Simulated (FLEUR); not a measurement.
# Magnetic state of MnSb from several starts

Aim: find out whether MnSb carries moments, and which collinear order costs least.

Method: PBEsol; all-electron FLAPW, Dirac cores, scalar-relativistic bands, in FLEUR MaX-R8.1.

### 1. The structure

It takes space group P6_3/mmc (No. 194, hexagonal). The conventional cell has a = 4.140 Å, b = 4.140 Å, c = 5.790 Å, α = 90.00°, β = 90.00°, γ = 120.00°. Nearest to Mn lie 6 Sb at 2.79 Å and 2 Mn at 2.90 Å. Sb has 6 Mn at 2.79 Å nearest. Farther neighbours are not listed.

Coordinates:

```xyz
4
Lattice="4.1400 0.0000 0.0000 -2.0700 3.5853 0.0000 0.0000 0.0000 5.7900" Properties=species:S:1:pos:R:3 pbc="T T T"
Mn    0.0000    0.0000    0.0000
Mn    0.0000    0.0000    2.8950
Sb    0.0000    2.3902    1.4475
Sb    2.0700    1.1951    4.3425
```

### 2. Run 1 (ferro ++)

The parallel start is the test of whether parallel moments hold.

inpgen writes inp.xml from crystal.txt; cutoffs, mixing, functional, smearing and local orbitals are then set in the file. The k list default-1 (kpts.xml, not shown) is a Γ-centred 8×8×8 mesh; where the ranks do not divide the number of points, some are split in two of half the weight.

Contents of inp.xml:

```
<?xml version="1.0" encoding="UTF-8" standalone="no"?>
<fleurInput fleurInputVersion="0.39">
   <comment>
      MnSb
   </comment>
   <calculationSetup>
      <cutoffs Kmax="3.6" Gmax="10.8" GmaxXC="10.8" numbands="0"/>
      <scfLoop itmax="90" minDistance="0.00002" maxIterBroyd="15" imix="Anderson" alpha="0.05" precondParam="0.0" spinf="2.0" sdNocoIR="T"/>
      <coreElectrons ctail="T" frcor="F" kcrel="1" coretail_lmax="0"/>
      <xcFunctional name="PBEs" relativisticCorrections="F"/>
      <magnetism jspins="2"/>
      <soc l_soc="F" theta="0.0" phi="0.0" spav="F"/>
      <expertModes spex="0" secvar="F"/>
      <geometryOptimization l_f="F" forcealpha="1.0" forcemix="BFGS" epsdisp="0.00001" epsforce="0.00001"/>
      <ldaU l_linMix="F" mixParam="0.05" spinf="1.0"/>
   </calculationSetup>
   <cell>
      <bzIntegration valenceElectrons="60.0" mode="hist" fermiSmearingEnergy="0.00183747">
         <kPointListSelection listName="default-1"/>
         <xi:include xmlns:xi="http://www.w3.org/2001/XInclude" href="kpts.xml"> </xi:include>
      </bzIntegration>
      <xi:include xmlns:xi="http://www.w3.org/2001/XInclude" href="sym.xml"> </xi:include>
      <bulkLattice scale="1.0">
         <bravaisMatrix>
            <row-1>    7.8234661558817935     0.0000000000000000     0.0000000000000000</row-1>
            <row-2>   -3.9117330779408968     6.7753204366510653     0.0000000000000000</row-2>
            <row-3>    0.0000000000000000     0.0000000000000000    10.9415142614339995</row-3>
         </bravaisMatrix>
      </bulkLattice>
   </cell>
   <atomSpecies>
      <species name="Manganese 3.500" element="Mn" atomicNumber="25">
         <mtSphere radius="2.57" gridPoints="849" logIncrement="0.014"/>
         <atomicCutoffs lmax="10" lnonsphr="8"/>
         <electronConfig flipSpins="F">
            <coreConfig>(1s1/2) (2s1/2) (2p1/2) (2p3/2)</coreConfig>
            <valenceConfig>(3s1/2) (3p1/2) (3p3/2) (4s1/2) (3d3/2) (3d5/2)</valenceConfig>
            <stateOccupation state="(3d3/2)" spinUp="1.25" spinDown="0.75"/>
            <stateOccupation state="(3d5/2)" spinUp="3.0" spinDown="0.0"/>
         </electronConfig>
         <energyParameters s="4" p="4" d="3" f="4"/>
         <lo type="SCLO" l="0" n="3" eDeriv="0"/>
         <lo type="SCLO" l="1" n="3" eDeriv="0"/>
      </species>
      <species name="Antimony (Sb)" element="Sb" atomicNumber="51">
         <mtSphere radius="2.57" gridPoints="849" logIncrement="0.015"/>
         <atomicCutoffs lmax="10" lnonsphr="8"/>
         <electronConfig flipSpins="F">
            <coreConfig>(1s1/2) (2s1/2) (2p1/2) (2p3/2) (3s1/2) (3p1/2) (3p3/2) (4s1/2) (3d3/2) (3d5/2) (4p1/2) (4p3/2)</coreConfig>
            <valenceConfig>(5s1/2) (4d3/2) (4d5/2) (5p1/2) (5p3/2)</valenceConfig>
            <stateOccupation state="(5p1/2)" spinUp="0.500000" spinDown="0.500000"/>
            <stateOccupation state="(5p3/2)" spinUp="1.000000" spinDown="1.000000"/>
         </electronConfig>
         <energyParameters s="5" p="5" d="5" f="4"/>
         <lo type="SCLO" l="2" n="4" eDeriv="0"/>
      </species>
   </atomSpecies>
   <atomGroups>
      <atomGroup species="Manganese 3.500">
         <relPos label="                   1">.0000000000 .0000000000 .0000000000</relPos>
         <relPos label="                   2">.0000000000 .0000000000 1.000/2.000</relPos>
         <force calculate="T" relaxXYZ="TTT"/>
      </atomGroup>
      <atomGroup species="Antimony (Sb)">
         <relPos label="                   3">1.000/3.000 -1.000/3.000 1.000/4.000</relPos>
         <relPos label="                   4">-1.000/3.000 1.000/3.000 -1.000/4.000</relPos>
         <force calculate="T" relaxXYZ="TTT"/>
      </atomGroup>
   </atomGroups>
   <output dos="F" band="F" slice="F">
      <bandDOS minEnergy="-.5*Htr" maxEnergy="0.5*Htr" sigma="0.015" storeEVData="T"/>
      <plotting iplot="0" polar="F">
         <plot TwoD="T" vec1="  1.0  0.0  0.0" vec2="  0.0  1.0  0.0" vec3="  0.0  0.0  1.0" zero="  0.0  0.0  0.0" file="plot"/>
      </plotting>
      <moessbauerParams electricFieldGradient="F" isomerShift="T" coreHyperfine="T" valenceHyperfine="T"/>
   </output>
</fleurInput>
```

Contents of crystal.txt:

```
MnSb
&input film=F cartesian=F /
4.14000000002  0.00000000000  0.00000000000
-2.07000000001  3.58534517169  0.00000000000
0.00000000000  0.00000000000  5.79000000000
1.8897261246
1.0 1.0 1.0

4
25 0.00000000000  0.00000000000  0.00000000000 : 3.500
25 0.00000000000  0.00000000000  0.50000000000 : 3.500
51 0.33333333333  0.66666666667  0.25000000000
51 0.66666666667  0.33333333333  0.75000000000

&kpt div1=8 div2=8 div3=8 gamma=T /
```

Run with:

```
$ OMP_NUM_THREADS=1 inpgen -f crystal.txt > inpgen.log  # inp.xml is then edited as shown
$ OMP_NUM_THREADS=1 mpirun -n 4 fleur_MPI > fleur.log
```

The program printed:

```text
Welcome to FLEUR        (www.flapw.de)
      MaX-Release 8.1          (www.max-centre.eu)

 ========== k-point set info ==========
 Selected k-point list: default-1
 k-point list type: mesh
 0 x 0 x 0
 Number of k points: 52

 ------------Calculation Setup---------------------------
 Number of MPI-tasks      :            4
 Number of PE/node        :            4
 Number of OMP-threads    :            1
 k-points in parallel     :            4
 pe's per k-point         :            1
 No of k-point loops      :           13
 Eigenvalue solver        :       lapack
 Number of basis functions:          510
 Approximate size of matrices (H+S) per k-point:         0.004 GB
 --------------------------------------------------------
 [... lines of the core solver left out ...]
 Iteration:     1   Distance:       8.55373519 me/bohr^3
 [... lines of the core solver left out ...]
 Iteration:     2   Distance:       6.08599310 me/bohr^3
 [... lines of the core solver left out ...]
 Iteration:     3   Distance:       4.27237885 me/bohr^3
 [... lines of the core solver left out ...]
[... rest left out ...]

--- out.xml (last complete iteration) ---
<iteration numberForCurrentRun="   20" overallNumber="   20">
         <energyParameters units="Htr">
            <atomicEP atomType="1" spin="1" branch="4s" branchLowest="-2.69" branchHighest="1.31" value="0.1505148743"/>
            <atomicEP atomType="1" spin="1" branch="4p" branchLowest="-1.53" branchHighest="1.80" value="0.2850521632"/>
            <atomicEP atomType="1" spin="1" branch="3d" branchLowest="-9.99" branchHighest="0.28" value="0.1892307477"/>
            <atomicEP atomType="1" spin="1" branch="4f" branchLowest="-9.99" branchHighest="2.80" value="0.5982144077"/>
            <loAtomicEP atomType="1" spin="1" branch="3s" branchLowest="-26.80" branchHighest="-2.69" value="-2.6887307147"/>
            <loAtomicEP atomType="1" spin="1" branch="3p" branchLowest="-22.63" branchHighest="-1.53" value="-1.5453160417"/>
            <atomicEP atomType="2" spin="1" branch="5s" branchLowest="-5.00" branchHighest="0.60" value="-0.0770447384"/>
            <atomicEP atomType="2" spin="1" branch="5p" branchLowest="-3.27" branchHighest="1.25" value="0.1687490593"/>
            <atomicEP atomType="2" spin="1" branch="5d" branchLowest="-0.75" branchHighest="2.41" value="0.3844193804"/>
            <atomicEP atomType="2" spin="1" branch="4f" branchLowest="-9.99" branchHighest="1.74" value="0.5359977900"/>
            <loAtomicEP atomType="2" spin="1" branch="4d" branchLowest="-18.48" branchHighest="-0.75" value="-0.7723191655"/>
            <atomicEP atomType="1" spin="2" branch="4s" branchLowest="-2.55" branchHighest="1.41" value="0.1797091708"/>
            <atomicEP atomType="1" spin="2" branch="4p" branchLowest="-1.40" branchHighest="1.90" value="0.3059774734"/>
            <atomicEP atomType="1" spin="2" branch="3d" branchLowest="-9.99" branchHighest="0.41" value="0.2928801357"/>
            <atomicEP atomType="1" spin="2" branch="4f" branchLowest="-9.99" branchHighest="2.90" value="0.6123211234"/>
            <loAtomicEP atomType="1" spin="2" branch="3s" branchLowest="-26.75" branchHighest="-2.55" value="-2.5566912172"/>
            <loAtomicEP atomType="1" spin="2" branch="3p" branchLowest="-22.59" branchHighest="-1.40" value="-1.4156525443"/>
            <atomicEP atomType="2" spin="2" branch="5s" branchLowest="-5.00" branchHighest="0.60" value="-0.0859425260"/>
            <atomicEP atomType="2" spin="2" branch="5p" branchLowest="-3.27" branchHighest="1.25" value="0.1582176152"/>
            <atomicEP atomType="2" spin="2" branch="5d" branchLowest="-0.75" branchHighest="2.40" value="0.3732551351"/>
            <atomicEP atomType="2" spin="2" branch="4f" branchLowest="-9.99" branchHighest="1.74" value="0.5247242362"/>
            <loAtomicEP atomType="2" spin="2" branch="4d" branchLowest="-18.48" branchHighest="-0.75" value="-0.7733795994"/>
         </energyParameters>
         <bandgap value="0.0039089832" units="eV"/>
         <sumValenceSingleParticleEnergies value="-40.3734508091" units="Htr"/>
         <FermiEnergy value="0.2801045282" units="Htr"/>
         <valenceDensity>
            <mtCharges spin="1">
               <mtCharge atomType="1" total="8.7892328" s="1.2206279" p="3.2169648" d="4.3381850" f="0.0110063"/>
               <mtCharge atomType="2" total="6.4235016" s="0.6678483" p="0.7240440" d="5.0151280" f="0.0130355"/>
            </mtCharges>
            <mtCharges spin="2">
               <mtCharge atomType="1" total="5.3206836" s="1.1734885" p="3.1883369" d="0.9456105" f="0.0107295"/>
               <mtCharge atomType="2" total="6.5657835" s="0.6573498" p="0.8993929" d="5.0017958" f="0.0059450"/>
            </mtCharges>
            <spinDependentCharge spin="1" total="33.3412959" interstitial="2.9158270" mtSpheres="30.4254689"/>
            <spinDependentCharge spin="2" total="26.6587041" interstitial="2.8857701" mtSpheres="23.7729340"/>
            <totalCharge value="60.0000000000"/>
         </valenceDensity>
         <allElectronCharges>
            <spinDependentCharge spin="1" total="79.3413042" interstitial="2.9167370" mtSpheres="76.4245673"/>
            <spinDependentCharge spin="2" total="72.6586957" interstitial="2.8866897" mtSpheres="69.7720060"/>
            <totalCharge value="151.9999999726"/>
         </allElectronCharges>
         <magneticMomentsInMTSpheres units="muBohr">
            <globalMagMoment atomType="1" vec="0.00000   0.00000   3.46856"/>
            <localMagMoment atomType="1" vec="0.00000   0.00000   3.46856"/>
            <globalMagMoment atomType="2" vec="0.00000   0.00000  -0.14228"/>
            <localMagMoment atomType="2" vec="0.00000   0.00000  -0.14228"/>
         </magneticMomentsInMTSpheres>
         <moessbauerParams unitsHFF="kG" unitsIS="e/bohr^3" unitsEFG="Htr/bohr^2">
            <coreHyperfineField atomType="1" hffTotal="-715.27885" isTotal="13018.97226">
               <shell n="1" l="0" hff="-10.25514" isomerShift="11911.63560"/>
               <shell n="2" l="0" hff="-706.78930" isomerShift="1101.82614"/>
               <shell n="2" l="1" hff="1.76559" isomerShift="5.51052"/>
            </coreHyperfineField>
            <coreHyperfineField atomType="2" hffTotal="0.89481" isTotal="212363.25407">
               <shell n="1" l="0" hff="9.78447" isomerShift="184702.85147"/>
               <shell n="2" l="0" hff="-3.43854" isomerShift="21815.14710"/>
               <shell n="2" l="1" hff="0.18043" isomerShift="549.65327"/>
               <shell n="3" l="0" hff="-1.08148" isomerShift="4273.51779"/>
               <shell n="3" l="1" hff="0.01836" isomerShift="116.55903"/>
               <shell n="4" l="0" hff="-4.99516" isomerShift="883.21766"/>
               <shell n="3" l="2" hff="0.00041" isomerShift="0.00002"/>
               <shell n="4" l="1" hff="0.42634" isomerShift="22.30772"/>
            </coreHyperfineField>
            <isomerShift atomType="1" nucleusRadius="0.0000898" averageDensity="13181.41169"/>
            <isomerShift atomType="2" nucleusRadius="0.0001171" averageDensity="212452.71470"/>
         </moessbauerParams>
         <totalEnergy value="   -15276.7581885824" units="Htr">
            <sumOfEigenvalues value="    -9189.5613033850">
               <coreElectrons value="-9149.1878525759"/>
               <valenceElectrons value="-40.3734508091"/>
            </sumOfEigenvalues>
            <densityCoulombPotentialIntegral value="-24634.0493342988"/>
            <densityEffectivePotentialIntegral value="-25209.7086665277"/>
            <chargeDenXCDenIntegral value="-438.2355372018"/>
            <FockExchangeEnergyValence value="0.0000000000"/>
            <FockExchangeEnergyCore value="0.0000000000"/>
            <atomTypeDependentContributions atomType="1">
               <electronNucleiInteractionDifferentMTs value="2762.9592721376"/>
               <MadelungTerm value="-15.5714758591"/>
            </atomTypeDependentContributions>
            <atomTypeDependentContributions atomType="2">
               <electronNucleiInteractionDifferentMTs value="15711.7023517625"/>
               <MadelungTerm value="-51.4122476147"/>
            </atomTypeDependentContributions>
            <tkbTimesEntropy value="0.0006691833"/>
            <freeEnergy value="-15276.7588577657"/>
            <extrapolationTo0K value="-15276.7585231741"/>
         </totalEnergy>
         <densityConvergence units="me/bohr^3">
            <chargeDensity spin="1" distance="0.0000079624"/>
            <chargeDensity spin="2" distance="0.0000107079"/>
            <overallChargeDensity distance="0.0000128150"/>
            <spinDensity distance="0.0000138526"/>
         </densityConvergence>
      </iteration>
```

Elapsed: 59 s, on 4 MPI ranks of Intel Xeon Platinum 8488C (Sapphire Rapids), shared host; peak memory 0.32 GiB; 3.9 min of CPU time.

Spin moment in the muffin-tin sphere by atom:

| atom | spin moment in the muffin-tin sphere (μB) |
| --- | --- |
| Mn1 | 3.47 |
| Mn2 | 3.47 |
| Sb3 | -0.14 |
| Sb4 | -0.14 |

Numbers from this step:

* free energy: -415701.7859 eV
* program's band gap on this mesh (in a metal only a level spacing): 0.003909 eV
* magnetization: 6.683 μB
* final state: ferromagnetic, with opposed induced moments

After 20 cycles the largest moment stands at 3.47 μB.

### 3. Run 2 (antiferro +-)

An opposed order shows whether neighbours prefer unlike signs.

inp.xml: that of step 2 with these lines changed.

```diff
@@ -44,2 +44,15 @@
       </species>
+      <species name="Manganese -3.500" element="Mn" atomicNumber="25">
+         <mtSphere radius="2.57" gridPoints="849" logIncrement="0.014"/>
+         <atomicCutoffs lmax="10" lnonsphr="8"/>
+         <electronConfig flipSpins="F">
+            <coreConfig>(1s1/2) (2s1/2) (2p1/2) (2p3/2)</coreConfig>
+            <valenceConfig>(3s1/2) (3p1/2) (3p3/2) (4s1/2) (3d3/2) (3d5/2)</valenceConfig>
+            <stateOccupation state="(3d3/2)" spinUp="0.75" spinDown="1.25"/>
+            <stateOccupation state="(3d5/2)" spinUp="0.0" spinDown="3.0"/>
+         </electronConfig>
+         <energyParameters s="4" p="4" d="3" f="4"/>
+         <lo type="SCLO" l="0" n="3" eDeriv="0"/>
+         <lo type="SCLO" l="1" n="3" eDeriv="0"/>
+      </species>
       <species name="Antimony (Sb)" element="Sb" atomicNumber="51">
@@ -60,2 +73,5 @@
          <relPos label="                   1">.0000000000 .0000000000 .0000000000</relPos>
+         <force calculate="T" relaxXYZ="TTT"/>
+      </atomGroup>
+      <atomGroup species="Manganese -3.500">
          <relPos label="                   2">.0000000000 .0000000000 1.000/2.000</relPos>
```

crystal.txt: that of step 2 with these lines changed.

```diff
@@ -10,3 +10,3 @@
 25 0.00000000000  0.00000000000  0.00000000000 : 3.500
-25 0.00000000000  0.00000000000  0.50000000000 : 3.500
+25 0.00000000000  0.00000000000  0.50000000000 : -3.500
 51 0.33333333333  0.66666666667  0.25000000000
```

The program printed:

```text
[banner, memory and clock lines left out]
Welcome to FLEUR        (www.flapw.de)
      MaX-Release 8.1          (www.max-centre.eu)

 ========== k-point set info ==========
 Selected k-point list: default-1
 k-point list type: mesh
 0 x 0 x 0
 Number of k points: 68

 ------------Calculation Setup---------------------------
 Number of PE/node        :            4
 Number of OMP-threads    :            1
 k-points in parallel     :            4
 pe's per k-point         :            1
 No of k-point loops      :           17
 Eigenvalue solver        :       lapack
 Number of basis functions:          510
 Approximate size of matrices (H+S) per k-point:         0.004 GB
 [... lines of the core solver left out ...]
 Iteration:     1   Distance:       8.56020206 me/bohr^3
 [... lines of the core solver left out ...]
 Iteration:     2   Distance:       5.96914255 me/bohr^3
 [... lines of the core solver left out ...]
 Iteration:     3   Distance:       4.14890724 me/bohr^3
 [... lines of the core solver left out ...]
 Iteration:     4   Distance:       2.56485833 me/bohr^3
 [... lines of the core solver left out ...]
 Iteration:     5   Distance:       1.84278155 me/bohr^3
 [... lines of the core solver left out ...]
 Iteration:     6   Distance:       0.69049114 me/bohr^3
 [... lines of the core solver left out ...]
 Iteration:     7   Distance:       0.45019916 me/bohr^3
 [... lines of the core solver left out ...]
[... rest left out ...]

--- out.xml (last complete iteration) ---
<iteration numberForCurrentRun="   21" overallNumber="   21">
         [... left out ...]
         <bandgap value="-0.0000000020" units="eV"/>
         <sumValenceSingleParticleEnergies value="-40.3843057934" units="Htr"/>
         <FermiEnergy value="0.2781273569" units="Htr"/>
         <valenceDensity>
            <mtCharges spin="1">
               <mtCharge atomType="1" total="8.7639472" s="1.2214582" p="3.2285928" d="4.3013693" f="0.0103787"/>
               <mtCharge atomType="2" total="5.3486015" s="1.1709223" p="3.1775515" d="0.9863401" f="0.0109396"/>
               <mtCharge atomType="3" total="6.4921352" s="0.6599906" p="0.8094850" d="5.0109988" f="0.0092502"/>
            </mtCharges>
            <mtCharges spin="2">
               <mtCharge atomType="1" total="5.3486016" s="1.1709223" p="3.1775515" d="0.9863401" f="0.0109396"/>
               <mtCharge atomType="2" total="8.7639472" s="1.2214582" p="3.2285928" d="4.3013693" f="0.0103787"/>
               <mtCharge atomType="3" total="6.4921352" s="0.6599906" p="0.8094850" d="5.0109988" f="0.0092502"/>
            </mtCharges>
            <spinDependentCharge spin="1" total="30.0000000" interstitial="2.9031809" mtSpheres="27.0968191"/>
            <spinDependentCharge spin="2" total="30.0000000" interstitial="2.9031809" mtSpheres="27.0968191"/>
            <totalCharge value="60.0000000000"/>
         </valenceDensity>
         [... left out ...]
         <magneticMomentsInMTSpheres units="muBohr">
            <globalMagMoment atomType="1" vec="0.00000   0.00000   3.41536"/>
            <localMagMoment atomType="1" vec="0.00000   0.00000   3.41536"/>
            <globalMagMoment atomType="2" vec="0.00000   0.00000  -3.41536"/>
            <localMagMoment atomType="2" vec="0.00000   0.00000  -3.41536"/>
            <globalMagMoment atomType="3" vec="0.00000   0.00000   0.00000"/>
            <localMagMoment atomType="3" vec="0.00000   0.00000   0.00000"/>
         </magneticMomentsInMTSpheres>
         [... left out ...]
         <totalEnergy value="   -15276.7494401788" units="Htr">
            <sumOfEigenvalues value="    -9189.6126375168">
               <coreElectrons value="-9149.2283317234"/>
               <valenceElectrons value="-40.3843057934"/>
            </sumOfEigenvalues>
            <densityCoulombPotentialIntegral value="-24634.0823343490"/>
            <densityEffectivePotentialIntegral value="-25209.7273149583"/>
            <chargeDenXCDenIntegral value="-438.2249233299"/>
            <FockExchangeEnergyValence value="0.0000000000"/>
            <FockExchangeEnergyCore value="0.0000000000"/>
         [... left out ...]
            <tkbTimesEntropy value="0.0012093655"/>
            <freeEnergy value="-15276.7506495442"/>
            <extrapolationTo0K value="-15276.7500448615"/>
         </totalEnergy>
         <densityConvergence units="me/bohr^3">
            <chargeDensity spin="1" distance="0.0000087621"/>
            <chargeDensity spin="2" distance="0.0000088119"/>
            <overallChargeDensity distance="0.0000132824"/>
            <spinDensity distance="0.0000115077"/>
         </densityConvergence>
      </iteration>
```

Wall time 80 s (4 MPI ranks); peak memory 0.4 GiB; 5.3 min of CPU time.

Spin moment in the muffin-tin sphere by atom:

| atom | spin moment in the muffin-tin sphere (μB) |
| --- | --- |
| Mn1 | 3.42 |
| Mn2 | -3.42 |
| Sb3 | 0.00 |
| Sb4 | 0.00 |

Numbers from this step:

* free energy: -415701.5625 eV
* magnetization: 0 μB
* final state: antiferromagnetic

It lies 112 meV a seeded atom over the first start, and its largest moment is 3.42 μB against 3.47 μB.

[end of part 1 of 2]

[Logs and program files are shortened in this print: banners, set-up blocks, solver, clock and traceback lines can be left out without a mark of their own.]

[Logs are printed without paths, hosts, clocks, repeated set-up lines and the standing remarks that a program may print on its own settings, such as how far it seeks lower states.]

[Hosts, paths, dates, database ids (printed as entryN), source tags and the programs' standing remarks are cut or masked in the printed files.]

[Where a cell is said to come from a database of computed structures, the database is the Materials Project.]
